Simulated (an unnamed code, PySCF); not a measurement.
Process, species as SMILES: CC(C)=O + H+ -> CC(C)=[OH+]
Geometries: B3LYP-D3(BJ)/def2-TZVP minima from the unnamed code.

Property: proton affinity (enthalpy at 298 K, with B3LYP-D3(BJ) rigid-rotor harmonic-oscillator terms from PySCF), positive where the reaction releases energy, in kcal/mol. Cores are frozen in the correlated levels unless marked. No spin-orbit coupling. Non-relativistic. CBS(X,Y): correlation extrapolated as X^-3; Hartree-Fock from the larger set. [CCSD(T)-MP2]/basis is that difference in the basis named.

RI-MP2/CBS(cc-pVTZ,cc-pVQZ)+[CCSD(T)-MP2]/cc-pVTZ (unnamed code) gives 194.9 kcal/mol.

Another calculation gave 195.0 kcal/mol. Which level was it?
A. HF/def2-TZVPD (PySCF)
B. CAM-B3LYP/def2-TZVPD (unnamed code)
C. r2SCANh/def2-TZVPD (unnamed code)

B, CAM-B3LYP/def2-TZVPD (unnamed code). The others give 198.0 (r2SCANh), 201.1 (HF) kcal/mol.
